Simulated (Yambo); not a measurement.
Yambo run on ZnSe (wurtzite, space group P6_3mc, No. 186). The wavefunctions come from this Quantum ESPRESSO step (PBE, PseudoDojo stringent norm-conserving files, scalar-relativistic):

```
&CONTROL
  calculation = 'nscf'
  pseudo_dir = './pseudo'
  outdir = './out'
/
&SYSTEM
  ibrav = 0
  nat = 4
  ntyp = 2
  ecutwfc = 104.0
  ecutrho = 416.0
  occupations = 'fixed'
  force_symmorphic = .true.
  nbnd = 421
/
&ELECTRONS
  conv_thr = 4e-09
  diago_full_acc = .true.
  diago_thr_init = 1e-08
/
ATOMIC_SPECIES
Zn 65.3800 Zn.upf
Se 78.9710 Se.upf
CELL_PARAMETERS angstrom
  3.975984300566   0.000000000000   0.000000000000
 -1.987992150283   3.443303409338   0.000000000000
  0.000000000000   0.000000000000   6.530579088000
ATOMIC_POSITIONS crystal
Zn   0.333333333000   0.666666667000   0.000498827400
Zn   0.666666666333   0.333333333667   0.500498827400
Se   0.333333333000   0.666666667000   0.374501172600
Se   0.666666666333   0.333333333667   0.874501172600
K_POINTS automatic
3 3 2 0 0 0
```

Yambo input:

```
rim_cut
gw0
dyson
el_el_corr
HF_and_locXC
ppa
em1d
RandQpts= 1000000
RandGvec= 1 Ry
EXXRLvcs= 104 Ry
VXCRLvcs= 416 Ry
Chimod= "HARTREE"
% BndsRnXp
 27 | 419 |
%
NGsBlkXp= 15 Ry
% LongDrXp
 1.0 | 1.0 | 1.0 |
%
PPAPntXp= 27.2114 eV
% GbndRnge
 1 | 419 |
%
GTermKind= "BG"
DysSolver= "n"
ExtendOut
% QPkrange
 1 | 1 | 44 | 45 |
 2 | 2 | 44 | 45 |
 5 | 5 | 44 | 45 |
 6 | 6 | 44 | 45 |
%
```

k points by index: 1 = Γ, 2 = A, 5 = K, 6 = H.

Resulting energies as the program prints them:

```
#    K-point    Band    Eo [eV]    E [eV]    E-Eo [eV]    Vxc [eV]    Vnlxc [eV]    Sc|Eo [eV]    Sc|E [eV]    dSc/dw|Eo [eV]    Re(Z)    Im(Z)
#
    1    44    0.000000    -0.663196    -0.663196    -17.19844    -19.98617    1.952910    2.124531    -7.040683    0.794443    -0.001346
    1    45    1.411747    1.545964    0.134217    -12.91638    -8.836362    -3.914495    -3.945798    -6.341411    0.811000    -0.001280
    2    44    -0.490152    -1.205267    -0.715115    -16.50253    -19.43727    2.033119    2.219633    -7.096153    0.793158    -0.001368
    2    45    2.863201    3.068703    0.205501    -12.49053    -8.073007    -4.163202    -4.212021    -6.460608    0.808129    -0.001317
    5    44    -2.165028    -3.024537    -0.859509    -14.90063    -18.23150    2.240848    2.471364    -7.296751    0.788546    -0.001659
    5    45    3.841576    3.788107    -0.053470    -9.542424    -5.757133    -3.850521    -3.838761    -5.997941    0.819388    -0.001287
    6    44    -1.383158    -2.139122    -0.755965    -15.17378    -18.10189    1.973449    2.172152    -7.151389    0.791883    -0.001394
    6    45    3.797051    3.999024    0.201973    -12.18681    -7.842714    -4.094569    -4.142123    -6.403148    0.809510    -0.001316
```
(The two width columns are left out.) Convergence of these settings isn't established.

Spin-orbit coupling is not included.

Geometry relaxed with PBEsol.

This is not the ordinary phase of the substance.
